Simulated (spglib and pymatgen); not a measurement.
## Na$_{6}$S$_{2}$ClO$_{8}$F: one structure

Na$_{6}$S$_{2}$ClO$_{8}$F: cubic, a = 9.9896 Å, b = 9.9896 Å, c = 9.9896 Å, α = 90.00°, β = 90.00°, γ = 90.00°.

Problem. Give the spacings of the planes (-2 0 3) and (-1 2 0) and the angle between them.

Solution. d(-2 0 3) = 2.771 Å, d(-1 2 0) = 4.467 Å, angle between normals 75.6°; both lie in the zone [-6 -3 -4].

Problem. Give the spacings of the planes (011) and (3 -2 0) and the angle between them.

Solution. d(011) = 7.064 Å, d(3 -2 0) = 2.771 Å, angle between normals 113.1°; both lie in the zone [2 3 -3].

Problem. Compute d for (210) and (1 -1 2) and their interplanar angle.

Solution. d(210) = 4.467 Å, d(1 -1 2) = 4.078 Å, angle between normals 79.5°; both lie in the zone [2 -4 -3].

Structure: Materials Project mp-23657, relaxed with DFT. Analysis: spglib and pymatgen, 0.01 Å.
